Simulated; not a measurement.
## Input and output of a self-consistent single point for a (001) slab of KTaO3 (cut from a parent of space group no. 221; 10 atoms in the cell) (unnamed code)

Method of the run: PBE (plane waves, PAW; the unnamed code).

Input:

Input for the unnamed code:
```yaml
# KTaO3
crystal:
  lattice:
    - [4.00995000, 0.00000000, 0.00000000]
    - [0.00000000, 4.00995000, 0.00000000]
    - [0.00000000, 0.00000000, 20.01498200]
  atoms:
    - { symbol: K, position: [0.00000000, 0.00000000, 0.44991300] }
    - { symbol: Ta, position: [0.50000000, 0.50000000, 0.34973800] }
    - { symbol: O, position: [0.50000000, 0.00000000, 0.34973800] }
    - { symbol: O, position: [0.00000000, 0.50000000, 0.34973800] }
    - { symbol: O, position: [0.50000000, 0.50000000, 0.44991300] }
    - { symbol: K, position: [0.00000000, 0.00000000, 0.65026200] }
    - { symbol: Ta, position: [0.50000000, 0.50000000, 0.55008700] }
    - { symbol: O, position: [0.50000000, 0.00000000, 0.55008700] }
    - { symbol: O, position: [0.00000000, 0.50000000, 0.55008700] }
    - { symbol: O, position: [0.50000000, 0.50000000, 0.65026200] }
basis:
  ecutwfc: 420.0
kpoints:
  mp_grid:
    grid: [6, 6, 1]
hamiltonian:
  xc: pbe
  pseudopotentials:
    kind: paw
scf:
  occupations:
    method: fermi_dirac
    width: 0.02
output:
  forces: true
  eigenvalues: true
  stress: true
```

The program printed (abridged):

```
WARN dft: RAYON_NUM_THREADS=1 ignored (pool sized by the plan → 1); use --threads N
Pseudopotentials: kind: paw
Pseudopotential: K, paw, valence charge 9
Pseudopotential: Ta, paw, valence charge 13
Pseudopotential: O, paw, valence charge 6
Crystal: 10 atoms, lattice volume = 321.835 Å³
Basis set: ecut = 420 eV, 6275 PW (Γ), exchange–correlation on 54×54×270 points (8 copies of the dense FFT grid, shifted against one another)
Bands: 50, of which v1, the nominal top of the filled ones, is band 40 counted from 1 (39 counted from 0)
Symmetry: 8 space group operations
Space group: P4mm (ITA 99), of the structure as read, at distance tolerance 6.9e-5 Å
k-points: 10 of 36
Initial density: superposition of atomic densities (neutral atoms: chi_scale 0, normalization atom), corrected by the library's trained network
Initial wavefunctions: pseudopotential atomic-orbital guess
Eigensolver: davidson
Functional: x = pbe(κ = 0.804, μ = 0.2195149727645171), c = pbe(β = 0.06672455060314922)
SCF iter   1: F=—  HF=-26353.716403 eV  |F-HF|=—  |Δ(HF+E_count)|=         —  Δρ=6.62e-3  dr2=9.54e-1  ethr=1.77e-3  ⟨swp⟩=6.6  Hψ=2005  notcnv=0  defer=4
all-band conjugate gradients solve this SCF's bands
preconditioner: auto → Resta (q_TF=auto, 2.163 Å⁻¹)
SCF iter   2: F=—  HF=-26353.891493 eV  |F-HF|=—  |Δ(HF+E_count)|=   1.75e-1  Δρ=3.61e-2  dr2=1.99e1  ethr=1.19e-3  ⟨swp⟩=2.8  Hψ=817  notcnv=0  defer=59  recentre
preconditioner: auto → LDOS
SCF iter   3: F=—  HF=-26353.681362 eV  |F-HF|=—  |Δ(HF+E_count)|=   2.10e-1  Δρ=5.32e-3  dr2=7.17e-1  ethr=1.19e-3  ⟨swp⟩=2.7  Hψ=834  notcnv=0  defer=13
SCF iter   4: F=—  HF=-26353.614302 eV  |F-HF|=—  |Δ(HF+E_count)|=   6.71e-2  Δρ=3.53e-3  dr2=2.58e-1  ethr=8.96e-4  ⟨swp⟩=1.0  Hψ=580  notcnv=0  defer=40
SCF iter   5: F=—  HF=-26353.600952 eV  |F-HF|=—  |Δ(HF+E_count)|=   1.34e-2  Δρ=2.80e-3  dr2=5.04e-2  ethr=3.23e-4  ⟨swp⟩=2.1  Hψ=516  notcnv=0  defer=53
SCF iter   6: F=—  HF=-26353.598884 eV  |F-HF|=—  |Δ(HF+E_count)|=   2.07e-3  Δρ=1.65e-3  dr2=4.81e-2  ethr=6.30e-5  ⟨swp⟩=2.8  Hψ=824  notcnv=0  defer=46
SCF iter   7: F=—  HF=-26353.595753 eV  |F-HF|=—  |Δ(HF+E_count)|=   3.13e-3  Δρ=9.00e-4  dr2=1.34e-2  ethr=6.01e-5  ⟨swp⟩=1.5  Hψ=464  notcnv=0  defer=46
SCF iter   8: F=—  HF=-26353.594912 eV  |F-HF|=—  |Δ(HF+E_count)|=   8.42e-4  Δρ=3.65e-4  dr2=1.97e-3  ethr=1.67e-5  ⟨swp⟩=1.7  Hψ=472  notcnv=0  defer=46
SCF iter   9: F=—  HF=-26353.594826 eV  |F-HF|=—  |Δ(HF+E_count)|=   8.56e-5  Δρ=1.87e-4  dr2=6.10e-4  ethr=2.47e-6  ⟨swp⟩=1.8  Hψ=496  notcnv=0  defer=46
SCF iter  10: F=—  HF=-26353.594822 eV  |F-HF|=—  |Δ(HF+E_count)|=   3.94e-6  Δρ=1.55e-4  dr2=4.62e-4  ethr=7.63e-7  ⟨swp⟩=1.0  Hψ=454  notcnv=0  defer=46
SCF iter  11: F=—  HF=-26353.594798 eV  |F-HF|=—  |Δ(HF+E_count)|=   2.42e-5  Δρ=4.10e-5  dr2=3.36e-5  ethr=5.77e-7  ⟨swp⟩=1.0  Hψ=454  notcnv=0  defer=46
SCF iter  12: F=—  HF=-26353.596548 eV  |F-HF|=—  |Δ(HF+E_count)|=   1.75e-3  Δρ=2.22e-5  dr2=4.19e-6  ethr=4.20e-8  ⟨swp⟩=2.0  Hψ=807  notcnv=0  defer=46
SCF iter  13: F=—  HF=-26353.596548 eV  |F-HF|=—  |Δ(HF+E_count)|=   4.23e-7  Δρ=2.06e-5  dr2=6.48e-6  ethr=5.23e-9  ⟨swp⟩=1.6  Hψ=480  notcnv=0  defer=46
SCF iter  14: F=—  HF=-26353.596548 eV  |F-HF|=—  |Δ(HF+E_count)|=   2.52e-7  Δρ=4.14e-6  dr2=1.27e-7  ethr=5.23e-9  ⟨swp⟩=1.0  Hψ=454  notcnv=0  defer=46
SCF iter  15: F=—  HF=-26353.596548 eV  |F-HF|=—  |Δ(HF+E_count)|=   1.66e-8  Δρ=2.91e-6  dr2=1.02e-7  ethr=1.25e-10  ⟨swp⟩=14.6  Hψ=2173  notcnv=0
SCF iter  16: F=-26353.596548 eV  HF=-26353.596548 eV  |F-HF|=5.28e-9  |Δ(HF+E_count)|=   4.30e-9  Δρ=1.14e-6  dr2=7.56e-9  ethr=1.25e-10  ⟨swp⟩=4.9  Hψ=1526  notcnv=0
SCF 1 converged in 16 iterations: F = -26353.596548 eV  dr2 = 7.56e-9
SCF converged after 16 iterations
Free energy (F): -26353.596548 eV
Harris-Foulkes:  -26353.596548 eV  (|F-HF|=5.28e-9)
Internal energy: -26353.593277 eV  (E = F + TS)
E sigma→0 (E₀):  -26353.594913 eV
Entropy (-TS):   -0.003271 eV (-0.327 meV/atom)
Fermi energy:    1.604153 eV
--- Per-component energies (eV) ---
  E_band       = -1164.967715
  E_kinetic    = 2279.872446
  E_local      = -49141.680373  (includes V_loc(G=0)·N_el)
  E_nonlocal   = 340.763614
  E_hartree    = 23575.922534
  E_xc         = -1147.851978
  E_vxc        = -1299.718120  (∫ρ·V_xc dr)
  E_paw        = -19303.918713  (= ΣΔE_a)
  E_vpaw       = -496.066959  (= ΣTr[D̂ρ^β])
  E_aug_tail   = 0.014748  (compensation charges beyond the density's cutoff)
  E_ewald      = 17043.284445
  E_smearing   = -0.003271  (= −TS)
  E_closure    = -0.000000  (closes the sum)
  Σ components = -26353.596548   (vs F -26353.596548, Δ=0.00e0)
--- Forces (eV/Å), atoms counted from 1 ---
  atom   1  K      0.00000000    -0.00000000     0.46602673
  atom   2  Ta     0.00000000    -0.00000000     5.45625496
  atom   3  O     -0.00000000    -0.00000000    -1.45940462
  atom   4  O     -0.00000000     0.00000000    -1.45940462
  atom   5  O     -0.00000000     0.00000000    -5.11364536
  atom   6  K      0.00000000     0.00000000     0.55382835
  atom   7  Ta     0.00000000     0.00000000     6.36483200
  atom   8  O     -0.00000000     0.00000000    -1.03408523
  atom   9  O     -0.00000000    -0.00000000    -1.03408523
  atom  10  O     -0.00000000    -0.00000000    -2.74031536
  max |Σ_I F_I| component: 1.63e-6 eV/Å
--- Stress (GPa, compression-positive) ---
       -0.838290       0.000000      -0.000000
        0.000000      -0.838290       0.000000
       -0.000000       0.000000      -2.633854
  P = ⅓ Tr σ = -1.4368 GPa (-14.368 kbar)
  The stress holds the Pulay correction. Without it, at fixed plane waves, as pw.x and ABINIT print it: P = -1.6612 GPa
--- Band table (eV; the first three rows and the last of 10) ---
  k-point 0: bands = ["-68.5879", "-66.1074", "-35.2031", "-34.9889", "-34.9889", "-32.6603", "-32.6468", "-32.6468", "-27.2340", "-26.1073", "-18.0476", "-17.5360", "-16.9740", "-16.0860", "-15.5726", "-13.4753", "-10.7902", "-10.7902", "-10.6893", [...]
  k-point 1: bands = ["-68.5878", "-66.1073", "-35.2022", "-35.0090", "-34.9882", "-32.6684", "-32.6592", "-32.6459", "-27.2291", "-26.1035", "-17.9307", "-17.4089", "-16.9761", "-15.9691", "-15.4504", "-13.4950", "-10.7806", "-10.7773", "-10.7017", [...]
  k-point 2: bands = ["-68.5877", "-66.1071", "-35.2005", "-35.0488", "-34.9866", "-32.7111", "-32.6572", "-32.6442", "-27.2193", "-26.0958", "-17.8238", "-17.0194", "-16.9418", "-15.8537", "-15.0304", "-13.5350", "-10.7596", "-10.7514", "-10.7249", [...]
  k-point 9: bands = ["-68.5873", "-66.1067", "-35.1964", "-35.0649", "-35.0649", "-32.7280", "-32.7280", "-32.6524", "-27.2004", "-26.0801", "-16.9516", "-16.6674", "-16.6674", "-14.7414", "-14.7414", "-13.4650", "-10.9297", "-10.9297", "-10.8360", [...]
```

The run converged in 16 iterations.

The starting cell has typed, rounded lattice constants, without a prior relaxation at this level. The slab is cut from that crystal, and its faces are unrelaxed. Its lattice was rescaled by up to half a per cent. Spin-orbit coupling is off. Spin polarisation is off. The two faces of this cut differ, and no dipole correction was used. Forces in this geometry exceed 1 eV/Å.
